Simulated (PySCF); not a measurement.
CH3BrF2Si, SMILES C[Si](F)(F)Br. The structure is a stationary point at PBE0-D3(BJ)/def2-SVP.

Computed equilibrium geometry at PBE0-D3(BJ)/def2-SVP (PySCF confirms it by a frequency run) as bond lengths and angles, and its point group:
point group Cs.
Atoms: C1 Si2 F3 F4 Br5 H6 H7 H8. Bond lengths (Å): C1–Si2 1.838, C1–H6 1.100, C1–H7 1.100, C1–H8 1.101, Si2–F3 1.610, Si2–F4 1.610, Si2–Br5 2.198. Bond angles (°): Si2–C1–H6 110.4, Si2–C1–H7 110.4, Si2–C1–H8 110.1, H6–C1–H7 108.5, H6–C1–H8 108.7, H7–C1–H8 108.7, C1–Si2–F3 111.0, C1–Si2–F4 111.0, C1–Si2–Br5 112.5, F3–Si2–F4 106.2, F3–Si2–Br5 108.0, F4–Si2–Br5 108.0.
